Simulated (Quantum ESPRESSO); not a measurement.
Field gradients of KBaLiZnF$_{6}$ from a PBE PAW density (pw.x of a modified build of Quantum ESPRESSO, JTH datasets) with the all-electron reconstruction of Petrilli and co-workers. The input of pw.x:

```
&CONTROL
  calculation = 'scf'
  prefix = 'x'
  pseudo_dir = './pseudo'
  outdir = './out'
  tprnfor = .true.
/
&SYSTEM
  ibrav = 0
  nat = 10
  ntyp = 5
  ecutwfc = 45
  ecutrho = 180
  occupations = 'fixed'
  nbnd = 42
/
&ELECTRONS
  conv_thr = 1e-11
/
ATOMIC_SPECIES
K 39.098 K.GGA_PBE-JTH.UPF
Ba 137.327 Ba.GGA_PBE-JTH.UPF
Li 6.940 Li.GGA_PBE-JTH.UPF
Zn 65.380 Zn.GGA_PBE-JTH.UPF
F 18.998 F.GGA_PBE-JTH.UPF
CELL_PARAMETERS angstrom
    0.000000000000     4.106085000000     4.106085000000
    4.106085000000     0.000000000000     4.106085000000
    4.106085000000     4.106085000000     0.000000000000
ATOMIC_POSITIONS crystal
K      0.000000000000     0.000000000000     0.000000000000
Ba     0.500000000000     0.500000000000     0.500000000000
Li     0.750000000000     0.750000000000     0.750000000000
Zn     0.250000000000     0.250000000000     0.250000000000
F      0.499720000000     0.000280000000     0.000280000000
F      0.499720000000     0.000280000000     0.499720000000
F      0.000280000000     0.499720000000     0.499720000000
F      0.000280000000     0.499720000000     0.000280000000
F      0.499720000000     0.499720000000     0.000280000000
F      0.000280000000     0.000280000000     0.499720000000
K_POINTS automatic
5 5 5 0 0 0
```
The geometry is a computed Materials Project entry, not a measured one. It is KBaLiZnF6 in F-43m; whether this form has been observed was not checked. Stability against distortions was not tested.

Vzz is the sum of three terms, each taken along its main axis: the smooth valence density, the ions (nucleus and frozen core) with the augmentation charges of all other spheres, and the all-electron minus smooth density in the atom's own sphere. The split hangs on the datasets.  Cores are frozen. Against all-electron runs on small test molecules, this scheme's |Vzz| missed by −6 to +4 % (−29 % in KF) on F.

```
site                         smooth valence density  ions and other spheres  own sphere  Vzz (a.u.)
---------------------------  ----------------------  ----------------------  ----------  ----------
F (atoms 5, 6, 7, 8, 9, 10)                  -0.027                   0.118         ___         ___
```

Complete the blanks.


- F (atoms 5, 6, 7, 8, 9, 10), own sphere: 0.430
- F (atoms 5, 6, 7, 8, 9, 10), Vzz (a.u.): 0.521
